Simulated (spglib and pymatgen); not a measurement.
```
CELL_PARAMETERS angstrom
     10.55772     0.00000     0.00000
      0.00000     3.83663     0.00000
      0.00000     0.00000    10.44554
ATOMIC_POSITIONS crystal
  Ho 0.80804 0.25000 0.99583
  Ho 0.19196 0.75000 0.00417
  Ho 0.69196 0.75000 0.49583
  Ho 0.30804 0.25000 0.50417
  Ho 0.48975 0.25000 0.18687
  Ho 0.51025 0.75000 0.81313
  Ho 0.01025 0.75000 0.68687
  Ho 0.98975 0.25000 0.31313
  S  0.72711 0.25000 0.30521
  S  0.27289 0.75000 0.69479
  S  0.77289 0.75000 0.80521
  S  0.22711 0.25000 0.19479
  S  0.38128 0.25000 0.94452
  S  0.61872 0.75000 0.05548
  S  0.11872 0.75000 0.44452
  S  0.88128 0.25000 0.55548
  S  0.04603 0.25000 0.87312
  S  0.95397 0.75000 0.12688
  S  0.45397 0.75000 0.37312
  S  0.54603 0.25000 0.62688
```

Task: Convert this structure to an XYZ file.

Result: 
```xyz
20
Lattice="10.5577 0.0000 0.0000 0.0000 3.8366 0.0000 0.0000 0.0000 10.4455" Properties=species:S:1:pos:R:3 pbc="T T T"
Ho     8.5311     0.9592    10.4020
Ho     2.0267     2.8775     0.0436
Ho     7.3055     2.8775     5.1792
Ho     3.2522     0.9592     5.2663
Ho     5.1706     0.9592     1.9520
Ho     5.3871     2.8775     8.4936
Ho     0.1082     2.8775     7.1747
Ho    10.4495     0.9592     3.2708
S      7.6766     0.9592     3.1881
S      2.8811     2.8775     7.2575
S      8.1600     2.8775     8.4109
S      2.3978     0.9592     2.0347
S      4.0254     0.9592     9.8660
S      6.5323     2.8775     0.5795
S      1.2534     2.8775     4.6433
S      9.3043     0.9592     5.8023
S      0.4860     0.9592     9.1202
S     10.0717     2.8775     1.3253
S      4.7929     2.8775     3.8974
S      5.7648     0.9592     6.5481
```

The structure is the DFT-relaxed one (GGA, GGA+U or r2SCAN) of Materials Project entry mp-8956. Analysis: spglib and pymatgen, 0.01 Å.
